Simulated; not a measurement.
## InAs(1−x)Sb(x) (zinc blende start): ordered cells across the composition range

Aim: how do volume and zone-centre modes change with x in InAs(1−x)Sb(x) (zinc blende start)?

Calculated with an electronic-structure code; DFT PBEsol, scalar-relativistic, plane waves, PAW; PAW set soft_1.

Most raw output is cut from this account.

**1. Starting point**

It takes space group F-43m (No. 216, cubic). Conventional cell: a = 6.060 Å, b = 6.060 Å, c = 6.060 Å, α = 90.00°, β = 90.00°, γ = 90.00°. Nearest to As lie 4 In at 2.62 Å. In has 4 As at 2.62 Å nearest. Farther neighbours are not listed.

Structure file:

```cif
data_structure
_symmetry_space_group_name_H-M 'P 1'
_symmetry_Int_Tables_number 1
_cell_length_a 6.0600
_cell_length_b 6.0600
_cell_length_c 6.0600
_cell_angle_alpha 90.000
_cell_angle_beta 90.000
_cell_angle_gamma 90.000
_cell_volume 222.55
loop_
_atom_site_label
_atom_site_type_symbol
_atom_site_fract_x
_atom_site_fract_y
_atom_site_fract_z
_atom_site_occupancy
As1 As 0.25000 0.25000 0.25000 1
As2 As 0.75000 0.75000 0.25000 1
As3 As 0.75000 0.25000 0.75000 1
As4 As 0.25000 0.75000 0.75000 1
In5 In 0.00000 0.00000 0.00000 1
In6 In 0.50000 0.50000 0.00000 1
In7 In 0.50000 0.00000 0.50000 1
In8 In 0.00000 0.50000 0.50000 1
```

**2. First relaxation: x = 0**

The cell for x = 0 and its atoms are relaxed from a typed start.

File input.yaml:

```yaml
crystal:
  lattice:
    - [6.06, 0.0, 0.0]
    - [0.0, 6.06, 0.0]
    - [0.0, 0.0, 6.06]
  atoms:
    - { symbol: As, position: [0.25, 0.25, 0.25] }
    - { symbol: As, position: [0.75, 0.75, 0.25] }
    - { symbol: As, position: [0.75, 0.25, 0.75] }
    - { symbol: As, position: [0.25, 0.75, 0.75] }
    - { symbol: In, position: [0.0, 0.0, 0.0] }
    - { symbol: In, position: [0.5, 0.5, 0.0] }
    - { symbol: In, position: [0.5, 0.0, 0.5] }
    - { symbol: In, position: [0.0, 0.5, 0.5] }
kpoints:
  mp_grid: { grid: [6, 6, 6], shift: [0.5, 0.5, 0.5] }
hamiltonian:
  xc: pbesol
  pseudopotentials: { kind: paw, paw: { folder: soft_1 }, xc_functional: pbe }
scf:
  occupations: { method: gaussian, width: 0.02 }
output:
  forces: true
  stress: true
  eigenvalues: true
relax:
  adjacent_minimum: "off"
  f_tol: 0.004
  max_steps: 80
  cell: { stress_tol: 0.04 }
```

Run with:

```bash
> dft run input.yaml --threads 8 --pin off --max-ram 16384MiB --backend cpu --events-out ev --progress --plain --runs-dir out
```

Run time: 17 s. Hardware: 8 threads of Arm Neoverse N1, shared host; peak memory 0.87 GiB.

The steps of the relaxation:

```csv
step,energy less that of the first step (eV),largest force component (eV/Å),pressure (GPa),volume (Å³)
1,0.0000,0.0000,0.77,222.55
2,-0.0045,0.0000,-0.39,227.16
3,-0.0067,0.0000,-0.01,225.59
4*,-0.0072,0.0000,-0.01,225.59
```

Relaxation steps marked * repeat the geometry before them on a plane-wave basis chosen anew for their cell, so energy and pressure can jump there.

The run keeps the 96 symmetry operations that it works with, so distortions that break them were not tested.

```csv
"conventional cell, symmetrised",before,after,change
a (Å),6.060,6.087,+0.5 %
b (Å),6.060,6.087,+0.5 %
c (Å),6.060,6.087,+0.5 %
volume (Å³/atom),27.82,28.20,+1.4 %
```

Numbers from this step:

* pressure: -0.009256 GPa
* gap on the k-mesh: 0.8008 eV
* volume per atom: 28.20 Å³

The relaxation ends at 28.20 Å³/atom.

The cell grew by 1.4 % in volume.

**3. Relaxation of a member: x = 0**

The relaxation for x = 0 is finished with tight tolerances.

input.yaml, the sections that differ from step 2:

```yaml
crystal:
  lattice:
    - [6.087492187, 0.0, 0.0]
    - [0.0, 6.087492187, 0.0]
    - [0.0, 0.0, 6.087492187]
  atoms:
    - { symbol: As, position: [0.25, 0.25, 0.25] }
    - { symbol: As, position: [0.75, 0.75, 0.25] }
    - { symbol: As, position: [0.75, 0.25, 0.75] }
    - { symbol: As, position: [0.25, 0.75, 0.75] }
    - { symbol: In, position: [0.0, 0.0, 0.0] }
    - { symbol: In, position: [0.5, 0.5, 0.0] }
    - { symbol: In, position: [0.5, 0.0, 0.5] }
    - { symbol: In, position: [0.0, 0.5, 0.5] }
scf:
  occupations: { method: fixed }
relax:
  adjacent_minimum: "off"
  f_tol: 0.001
  max_steps: 60
  cell: { stress_tol: 0.01 }
# kpoints, hamiltonian, output: as in step 2
```

Wall time 9.4 s (8 threads); peak memory 0.86 GiB; 69 s of CPU time.

Little changed from the start: no atom moved by 0.005 Å and no cell edge by 0.1 %.

The forces vanish by symmetry.

**4. Zone-centre modes of the member: x = 0**

The zone-centre modes follow for x = 0. This cell is a multiple of the primitive cell of the parent lattice, whose zone-edge modes fold onto its centre.

input.yaml: that of step 3 with these lines changed.

```diff
@@ -22,9 +22,4 @@
 output:
-  forces: true
-  stress: true
   eigenvalues: true
-relax:
-  adjacent_minimum: "off"
-  f_tol: 0.001
-  max_steps: 60
-  cell: { stress_tol: 0.01 }
+phonons:
+  method: dfpt
```

Run time: 1.8 min. Hardware: 8 threads; peak memory 3.4 GiB; 14 min of CPU time.

This step gave:

```yaml
sum_rule_residual_before_enforcement: 1.72e-5 eV/Å²
highest_mode_at_the_zone_centre_of_this_cell_no_lo_to_term: 209.8 cm⁻¹
lowest_mode_at_the_zone_centre_of_this_cell_translations_apart: 48.49 cm⁻¹
```

Without the LO-TO term. Patterns of degenerate modes are one choice out of their space. Modes at Γ, with each element's share of the kinetic energy:

```csv
mode,frequency (cm⁻¹),As %,In %
1,0.0,39,61
2,0.0,39,61
3,0.0,39,61
4,48.5,30,70
5,48.5,30,70
6,48.5,30,70
7,48.5,30,70
8,48.5,30,70
9,48.5,30,70
10,164.6,0,100
11,164.6,0,100
12,164.6,0,100
13,191.8,100,0
14,191.8,100,0
15,191.8,100,0
16,209.6,61,39
17,209.6,61,39
18,209.6,61,39
19,209.8,70,30
20,209.8,70,30
21,209.8,70,30
22,209.8,70,30
23,209.8,70,30
24,209.8,70,30
```

Displacements in mode 4 (48.5 cm⁻¹), the largest set to 1:
```
As1  0.02  1.00 -0.25
As2  0.66  0.25  0.25
As3 -0.66 -1.00 -0.05
As4 -0.02 -0.25  0.05
In5  0.59  0.29  0.06
In6  0.95  0.54 -0.06
In7 -0.95 -0.29 -0.85
In8 -0.59 -0.54  0.85
```

Displacements in mode 20 (209.8 cm⁻¹), the largest set to 1:
```
As1 -0.04  0.11 -0.35
As2 -1.00 -0.91  0.35
As3  1.00 -0.11 -0.84
As4  0.04  0.91  0.84
In5  0.53  0.14 -0.53
In6 -0.11  0.41  0.53
In7  0.11 -0.14  0.02
In8 -0.53 -0.41 -0.02
```

Without the field, and with the three translations set apart, the lowest mode of the cell is real, 48.5 cm⁻¹, and the highest lies at 209.8 cm⁻¹.

**5. First relaxation: x = 1**

The cell for x = 1 and its atoms are relaxed from a typed start.

System of this step: InSb. It takes space group F-43m (No. 216, cubic). Conventional cell: a = 6.480 Å, b = 6.480 Å, c = 6.480 Å, α = 90.00°, β = 90.00°, γ = 90.00°. Nearest to In lie 4 Sb at 2.81 Å. Nearest to Sb lie 4 In at 2.81 Å. Farther neighbours are not listed.

File input.yaml:

```yaml
crystal:
  lattice:
    - [6.48, 0.0, 0.0]
    - [0.0, 6.48, 0.0]
    - [0.0, 0.0, 6.48]
  atoms:
    - { symbol: In, position: [0.0, 0.0, 0.0] }
    - { symbol: In, position: [0.5, 0.5, 0.0] }
    - { symbol: In, position: [0.5, 0.0, 0.5] }
    - { symbol: In, position: [0.0, 0.5, 0.5] }
    - { symbol: Sb, position: [0.25, 0.25, 0.25] }
    - { symbol: Sb, position: [0.75, 0.75, 0.25] }
    - { symbol: Sb, position: [0.75, 0.25, 0.75] }
    - { symbol: Sb, position: [0.25, 0.75, 0.75] }
kpoints:
  mp_grid: { grid: [6, 6, 6], shift: [0.5, 0.5, 0.5] }
hamiltonian:
  xc: pbesol
  pseudopotentials: { kind: paw, paw: { folder: soft_1 }, xc_functional: pbe }
scf:
  occupations: { method: gaussian, width: 0.02 }
output:
  forces: true
  stress: true
  eigenvalues: true
relax:
  adjacent_minimum: "off"
  f_tol: 0.004
  max_steps: 80
  cell: { stress_tol: 0.04 }
```

Elapsed: 19 s, on 8 threads; peak memory 0.96 GiB; 2.4 min of CPU time.

Relaxation path:

```csv
step,energy less that of the first step (eV),largest force component (eV/Å),pressure (GPa),volume (Å³)
1,0.0000,0.0000,0.81,272.10
2,-0.0017,0.0000,-0.67,281.60
3,-0.0118,0.0000,-0.02,277.20
4*,-0.0122,0.0000,-0.02,277.20
```

Relaxation steps marked * repeat the geometry before them on a plane-wave basis chosen anew for their cell, so energy and pressure can jump there.

The run keeps the 96 symmetry operations that it works with, so distortions that break them were not tested.

```csv
"conventional cell, symmetrised",before,after,change
a (Å),6.480,6.520,+0.6 %
b (Å),6.480,6.520,+0.6 %
c (Å),6.480,6.520,+0.6 %
volume (Å³/atom),34.01,34.65,+1.9 %
```

The relaxation ends at 34.65 Å³/atom.

The cell grew by 1.9 % in volume.

**6. Relaxation of a member: x = 1**

The relaxation for x = 1 is finished with tight tolerances.

input.yaml, the sections that differ from step 5:

```yaml
crystal:
  lattice:
    - [6.5202687815, 0.0, 0.0]
    - [0.0, 6.5202687815, 0.0]
    - [0.0, 0.0, 6.5202687815]
  atoms:
    - { symbol: In, position: [0.0, 0.0, 0.0] }
    - { symbol: In, position: [0.5, 0.5, 0.0] }
    - { symbol: In, position: [0.5, 0.0, 0.5] }
    - { symbol: In, position: [0.0, 0.5, 0.5] }
    - { symbol: Sb, position: [0.25, 0.25, 0.25] }
    - { symbol: Sb, position: [0.75, 0.75, 0.25] }
    - { symbol: Sb, position: [0.75, 0.25, 0.75] }
    - { symbol: Sb, position: [0.25, 0.75, 0.75] }
scf:
  occupations: { method: fixed }
relax:
  adjacent_minimum: "off"
  f_tol: 0.001
  max_steps: 60
  cell: { stress_tol: 0.01 }
# kpoints, hamiltonian, output: as in step 5
```

Wall time 19 s (8 threads); peak memory 0.96 GiB.

Little changed from the start: no atom moved by 0.005 Å and no cell edge by 0.1 %.

The forces vanish by symmetry.

**7. Zone-centre modes of the member: x = 1**

The zone-centre modes follow for x = 1. This cell is a multiple of the primitive cell of the parent lattice, whose zone-edge modes fold onto its centre.

input.yaml, the sections that differ from step 6:

```yaml
crystal:
  lattice:
    - [6.5190399865, 0.0, 0.0]
    - [0.0, 6.5190399865, 0.0]
    - [0.0, 0.0, 6.5190399865]
  atoms:
    - { symbol: In, position: [0.0, 0.0, 0.0] }
    - { symbol: In, position: [0.5, 0.5, 0.0] }
    - { symbol: In, position: [0.5, 0.0, 0.5] }
    - { symbol: In, position: [0.0, 0.5, 0.5] }
    - { symbol: Sb, position: [0.25, 0.25, 0.25] }
    - { symbol: Sb, position: [0.75, 0.75, 0.25] }
    - { symbol: Sb, position: [0.75, 0.25, 0.75] }
    - { symbol: Sb, position: [0.25, 0.75, 0.75] }
output:
  eigenvalues: true
phonons:
  method: dfpt
# kpoints, hamiltonian, scf: as in step 6
# relax: removed
```

Run time: 2 min. Hardware: 8 threads; peak memory 3.9 GiB.

Without the LO-TO term. Patterns of degenerate modes are one choice out of their space. The modes at Γ (shares of kinetic energy by element, %):

```csv
mode,frequency (cm⁻¹),In %,Sb %
1,0.0,49,51
2,0.0,49,51
3,0.0,49,51
4,36.4,56,44
5,36.4,56,44
6,36.4,56,44
7,36.4,56,44
8,36.4,56,44
9,36.4,56,44
10,139.9,0,100
11,139.9,0,100
12,139.9,0,100
13,147.8,100,0
14,147.8,100,0
15,147.8,100,0
16,168.6,44,56
17,168.6,44,56
18,168.6,44,56
19,168.6,44,56
20,168.6,44,56
21,168.6,44,56
22,174.0,51,49
23,174.0,51,49
24,174.0,51,49
```

Without the field, and with the three translations set apart, the lowest mode of the cell is real, 36.4 cm⁻¹, and the highest lies at 174.0 cm⁻¹.

**8. First relaxation: x = 0.5**

The cell for x = 0.5 and its atoms are relaxed from a typed start.

System of this step: In2SbAs. Symmetry: P-4m2, No. 115, tetragonal system. The conventional cell has a = 4.434 Å, b = 4.434 Å, c = 6.270 Å, α = 90.00°, β = 90.00°, γ = 90.00°. Nearest to As lie 4 In at 2.71 Å. In has 2 As at 2.71 Å and 2 Sb at 2.71 Å nearest. Nearest to Sb lie 4 In at 2.71 Å. Farther neighbours are not listed.

File input.yaml:

```yaml
crystal:
  lattice:
    - [6.27, 0.0, 0.0]
    - [0.0, 6.27, 0.0]
    - [0.0, 0.0, 6.27]
  atoms:
    - { symbol: As, position: [0.75, 0.25, 0.75] }
    - { symbol: As, position: [0.25, 0.75, 0.75] }
    - { symbol: In, position: [0.0, 0.0, 0.0] }
    - { symbol: In, position: [0.5, 0.5, 0.0] }
    - { symbol: In, position: [0.5, 0.0, 0.5] }
    - { symbol: In, position: [0.0, 0.5, 0.5] }
    - { symbol: Sb, position: [0.25, 0.25, 0.25] }
    - { symbol: Sb, position: [0.75, 0.75, 0.25] }
kpoints:
  mp_grid: { grid: [6, 6, 6], shift: [0.5, 0.5, 0.5] }
hamiltonian:
  xc: pbesol
  pseudopotentials: { kind: paw, paw: { folder: soft_1 }, xc_functional: pbe }
scf:
  occupations: { method: gaussian, width: 0.02 }
output:
  forces: true
  stress: true
  eigenvalues: true
relax:
  adjacent_minimum: "off"
  f_tol: 0.004
  max_steps: 80
  cell: { stress_tol: 0.04 }
```

The job ended after 48 s (8 threads; peak memory 1.1 GiB; 6.1 min of CPU time).

The steps of the relaxation:

```csv
step,energy less that of the first step (eV),largest force component (eV/Å),pressure (GPa),volume (Å³)
1,0.0000,1.1249,1.27,246.49
2,-0.0805,0.8864,-0.46,253.26
3,-0.2458,0.0394,-0.13,251.32
4,-0.2478,0.0103,-0.03,250.81
5,-0.2479,0.0017,-0.01,250.70
6*,-0.2484,0.0017,-0.01,250.70
```

Relaxation steps marked * repeat the geometry before them on a plane-wave basis chosen anew for their cell, so energy and pressure can jump there.

Forces are held to the 16 operations that the run works with; a distortion that breaks them can't arise in this run.

```csv
cell as run,before,after,change
a (Å),6.270,6.303,+0.5 %
b (Å),6.270,6.303,+0.5 %
c (Å),6.270,6.310,+0.6 %
volume (Å³/atom),30.81,31.34,+1.7 %
```

The atoms that moved most (Å, as changes of fractional coordinates times the final cell):

```csv
atom,dx,dy,dz,length
In4,0.000,0.000,-0.105,0.105
In3,0.000,0.000,-0.105,0.105
In6,0.000,0.000,0.105,0.105
In5,0.000,0.000,0.105,0.105
```

The relaxed structure:

```cif
data_structure
_symmetry_space_group_name_H-M 'P 1'
_symmetry_Int_Tables_number 1
_cell_length_a 6.3030
_cell_length_b 6.3030
_cell_length_c 6.3103
_cell_angle_alpha 90.000
_cell_angle_beta 90.000
_cell_angle_gamma 90.000
_cell_volume 250.70
loop_
_atom_site_label
_atom_site_type_symbol
_atom_site_fract_x
_atom_site_fract_y
_atom_site_fract_z
_atom_site_occupancy
As1 As 0.75000 0.25000 0.75000 1
As2 As 0.25000 0.75000 0.75000 1
In3 In 0.00000 0.00000 0.98331 1
In4 In 0.50000 0.50000 0.98331 1
In5 In 0.50000 0.00000 0.51669 1
In6 In 0.00000 0.50000 0.51669 1
Sb7 Sb 0.25000 0.25000 0.25000 1
Sb8 Sb 0.75000 0.75000 0.25000 1
```

The relaxation ends at 31.34 Å³/atom.

**9. Relaxation of a member: x = 0.5**

The relaxation for x = 0.5 is finished with tight tolerances.

input.yaml, the sections that differ from step 8:

```yaml
crystal:
  lattice:
    - [6.3030461611, 0.0, 0.0]
    - [0.0, 6.3030461611, 0.0]
    - [0.0, 0.0, 6.3103180224]
  atoms:
    - { symbol: As, position: [0.75, 0.25, 0.75] }
    - { symbol: As, position: [0.25, 0.75, 0.75] }
    - { symbol: In, position: [0.0, 0.0, -0.0166865931] }
    - { symbol: In, position: [0.5, 0.5, -0.0166865931] }
    - { symbol: In, position: [0.5, 0.0, 0.5166865931] }
    - { symbol: In, position: [0.0, 0.5, 0.5166865931] }
    - { symbol: Sb, position: [0.25, 0.25, 0.25] }
    - { symbol: Sb, position: [0.75, 0.75, 0.25] }
scf:
  occupations: { method: fixed }
relax:
  adjacent_minimum: "off"
  f_tol: 0.001
  max_steps: 60
  cell: { stress_tol: 0.01 }
# kpoints, hamiltonian, output: as in step 8
```

Wall time 34 s (8 threads); peak memory 1.1 GiB.

Little changed from the start: no atom moved by 0.005 Å and no cell edge by 0.1 %.

The largest force component left is 0.29 meV/Å.

**10. Modes of this member: x = 0.5**

The zone-centre modes follow for x = 0.5. This cell is a multiple of the primitive cell of the parent lattice, whose zone-edge modes fold onto its centre.

input.yaml, the sections that differ from step 9:

```yaml
crystal:
  lattice:
    - [6.3027057388, 0.0, 0.0]
    - [0.0, 6.3027057388, 0.0]
    - [0.0, 0.0, 6.3100497047]
  atoms:
    - { symbol: As, position: [0.75, 0.25, 0.75] }
    - { symbol: As, position: [0.25, 0.75, 0.75] }
    - { symbol: In, position: [0.0, 0.0, -0.0167096136] }
    - { symbol: In, position: [0.5, 0.5, -0.0167096136] }
    - { symbol: In, position: [0.5, 0.0, 0.5167096136] }
    - { symbol: In, position: [0.0, 0.5, 0.5167096136] }
    - { symbol: Sb, position: [0.25, 0.25, 0.25] }
    - { symbol: Sb, position: [0.75, 0.75, 0.25] }
output:
  eigenvalues: true
phonons:
  method: dfpt
# kpoints, hamiltonian, scf: as in step 9
# relax: removed
```

Run time: 6.9 min. Hardware: 8 threads; peak memory 5.5 GiB; 54 min of CPU time.

Without the LO-TO term. Patterns of degenerate modes are one choice out of their space. The modes at Γ (shares of kinetic energy by element, %):

```csv
mode,frequency (cm⁻¹),As %,In %,Sb %
1,0.0,18,54,29
2,0.0,18,54,29
3,0.0,18,54,29
4,41.0,0,57,43
5,41.1,16,64,20
6,41.1,16,64,20
7,41.3,31,69,0
8,41.4,11,61,28
9,41.4,11,61,28
10,150.9,0,100,0
11,154.9,0,100,0
12,159.1,0,100,0
13,159.1,24,10,66
14,159.5,21,13,66
15,159.5,21,13,66
16,177.4,0,43,57
17,178.2,1,48,51
18,178.2,1,48,51
19,191.8,68,26,6
20,191.8,68,26,6
21,195.0,58,37,5
22,195.5,69,31,0
23,197.6,65,35,0
24,197.6,65,35,0
```

Without the field, and with the three translations set apart, the lowest mode of the cell is real, 41.0 cm⁻¹, and the highest lies at 197.6 cm⁻¹.

Between step 4 and this run (In2SbAs and x 0.5) the value for the highest mode at the zone centre of this cell (no LO-TO term) moves from 210 cm⁻¹ to 198 cm⁻¹ (-6 %).

**11. The series together**

The members are set side by side, also those not shown above.

One ordering for each x; the mixing energy is counted from the straight line between the two end members. Cells along the composition range:

```csv
x,space group,mixing energy (meV/atom),volume (Å³/atom),first cell vector (Å),third cell vector (Å)
0,F-43m,0,28.2,6.088,6.088
0.25,P-43m,17.48,29.75,6.197,6.197
0.5,P-4m2,21.79,31.33,6.303,6.31
0.75,P-43m,15.29,32.95,6.412,6.412
1,F-43m,0,34.63,6.519,6.519
```

Levels at the zone centre of the cell, translations apart; modes folded in from the zone edge are among them, so a column need not follow one mode. Zone-centre values along the composition range:

```csv
x,lowest level (cm⁻¹),highest level (cm⁻¹)
0,48.49,209.8
0.25,44.27,202.8
0.5,41.01,197.6
0.75,38.48,192.2
1,36.36,174
```

**12. Summary of results**

```
members                              : 5
highest level (no LO-TO term), x = 0 : 209.8 cm⁻¹
highest level (no LO-TO term), x = 1 : 174.0 cm⁻¹
```

In words: The volume departs from the straight line between the end members by at most -0.26 %, at x = 0.5. The mixing energy is largest in size at x = 0.5, +21.8 meV/atom, so these ordered cells lie above the separated end members at zero temperature. A cell of 8 atoms repeats one ordering, while a real alloy is disordered, so its lines broaden and gaps and mixing energies differ. These are harmonic frequencies at zero temperature: anharmonic shifts, linewidths and thermal expansion are left out. The PAW files were made for PBE; the program adapts parts of them to the functional of the run, but their partial waves stay those of PBE, an approximation that was not tested in this session. The k mesh is shifted off Γ, so the gap on the mesh misses a band edge that lies there.

[Logs are printed without paths, hosts, clocks, repeated set-up lines and the standing remarks that a program may print on its own settings, such as how far it seeks lower states.]

[Hosts, paths, dates, database ids (printed as entryN), source tags and the programs' standing remarks are cut or masked in the printed files.]
